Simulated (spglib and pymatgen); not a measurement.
# LaMgNi$_{4}$ in F-43m

Space group F-43m (No. 216); a = b = c = 7.073 Å, α = β = γ = 90.00°

```csv
atom,site,symmetry,x,y,z
La,4a,-43m,0.0000,0.0000,0.0000
Mg,4c,-43m,0.2500,0.2500,0.2500
Ni,16e,.3m,0.6232,0.6232,0.6232
```

**Question.** List all atoms of the conventional cell.

**Answer.** 24 atoms, in fractional coordinates:

| atom | x | y | z |
|---|---|---|---|
| La | 0.0000 | 0.0000 | 0.0000 |
| La | 0.0000 | 0.5000 | 0.5000 |
| La | 0.5000 | 0.0000 | 0.5000 |
| La | 0.5000 | 0.5000 | 0.0000 |
| Mg | 0.2500 | 0.2500 | 0.2500 |
| Mg | 0.2500 | 0.7500 | 0.7500 |
| Mg | 0.7500 | 0.2500 | 0.7500 |
| Mg | 0.7500 | 0.7500 | 0.2500 |
| Ni | 0.1232 | 0.1232 | 0.6232 |
| Ni | 0.1232 | 0.3768 | 0.8768 |
| Ni | 0.1232 | 0.6232 | 0.1232 |
| Ni | 0.1232 | 0.8768 | 0.3768 |
| Ni | 0.3768 | 0.1232 | 0.8768 |
| Ni | 0.3768 | 0.3768 | 0.6232 |
| Ni | 0.3768 | 0.6232 | 0.3768 |
| Ni | 0.3768 | 0.8768 | 0.1232 |
| Ni | 0.6232 | 0.1232 | 0.1232 |
| Ni | 0.6232 | 0.3768 | 0.3768 |
| Ni | 0.6232 | 0.6232 | 0.6232 |
| Ni | 0.6232 | 0.8768 | 0.8768 |
| Ni | 0.8768 | 0.1232 | 0.3768 |
| Ni | 0.8768 | 0.3768 | 0.1232 |
| Ni | 0.8768 | 0.6232 | 0.8768 |
| Ni | 0.8768 | 0.8768 | 0.6232 |

Coordinates from mp-3289 of the Materials Project (computed, not measured). By spglib and pymatgen, symprec 0.01 Å.
